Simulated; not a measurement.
Slip systems of PbS (rock salt). Tilted periodic cells with one fault, atoms relaxed along the normal alone, height of the stack held; peaks read from 12 or 18 points a line.

Candidates: {110}, gap 2.12 Å, along <001>; {111}, gap 1.73 Å, along 1/2<112>; {100}, gap 3.00 Å, along 1/2<110>; {111}, gap 1.73 Å, along 1/2<110>. No spin-orbit coupling.

Question: Put the candidates in order of highest fault energy, lowest first, for the program with PBE.

Answer: {100}, gap 3.00 Å, along 1/2<110> (0.25 J/m²), {111}, gap 1.73 Å, along 1/2<110> (0.56 J/m²), {111}, gap 1.73 Å, along 1/2<112> (0.76 J/m²), {110}, gap 2.12 Å, along <001> (0.88 J/m²)
